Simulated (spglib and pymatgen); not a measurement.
**NbVO$_{4}$ in I-4m2**

Space group I-4m2 (No. 119); a = 3.950 Å, b = 3.950 Å, c = 9.900 Å, α = 90.00°, β = 90.00°, γ = 90.00°

```json
[
 {"atom": "Nb", "site": "2d", "symmetry": "-4m2", "x": "0.5000", "y": "0.0000", "z": "0.2500"},
 {"atom": "V", "site": "2a", "symmetry": "-4m2", "x": "0.0000", "y": "0.0000", "z": "0.0000"},
 {"atom": "O", "site": "4e", "symmetry": "2mm.", "x": "0.0000", "y": "0.0000", "z": "0.2138"},
 {"atom": "O", "site": "4f", "symmetry": "2mm.", "x": "0.5000", "y": "0.0000", "z": "0.0449"}
]
```

### Question
Decompose the zone-centre vibrations into irreducible representations and say which are IR or Raman active.

### Answer
Point group -42m, 6 atoms in the primitive cell, 18 modes. Γ = 2A1 + 4B2 + 6E. Acoustic: B2 + E. IR active: 3B2 + 5E. Raman active: 2A1 + 3B2 + 5E. Silent: none. (Labels as in phonopy's character tables, standard setting.)

Coordinates from mp-754611 of the Materials Project (computed, not measured). By spglib and pymatgen, symprec 0.01 Å.
